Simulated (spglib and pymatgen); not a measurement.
Space group R-3, hexagonal axes (No. 148); a = b = 15.1554 Å, c = 8.8729 Å, α = β = 90.00°, γ = 120.00°

| atom | site | symmetry | x | y | z |
|---|---|---|---|---|---|
| W | 18f | 1 | 0.0124 | 0.1122 | 0.1386 |
| Cl | 18f | 1 | 0.0269 | 0.2506 | 0.2902 |
| Cl | 18f | 1 | 0.1327 | 0.1183 | 0.3206 |
| Cl | 18f | 1 | 0.1466 | 0.2473 | 0.0015 |

Task: Which reflections appear in the electron diffraction pattern down [101]?

Result: one of each Friedel pair, out to 0.53 1/Å (kinematic intensities, thin crystal, no double diffraction; above 0.5 % of the strongest):

```csv
hkl,g (1/Å),d (Å),I (%)
1 -1 -1,0.136,7.351,21
030,0.229,4.375,1.0
1 2 -1,0.231,4.330,3.0
2 -2 -2,0.272,3.675,1.8
1 -4 -1,0.297,3.368,1.6
2 1 -2,0.302,3.307,2.3
2 -5 -2,0.401,2.491,100
3 0 -3,0.408,2.450,1.5
3 -3 -3,0.408,2.450,1.9
1 5 -1,0.439,2.278,0.9
060,0.457,2.187,1.9
2 4 -2,0.462,2.165,14
1 -7 -1,0.512,1.952,2.8
3 3 -3,0.521,1.921,20
3 -6 -3,0.521,1.921,20
4 -1 -4,0.528,1.894,2.5
```

Coordinates from mp-23269 of the Materials Project (computed, not measured). (spglib and pymatgen; tolerance 0.01 Å.)
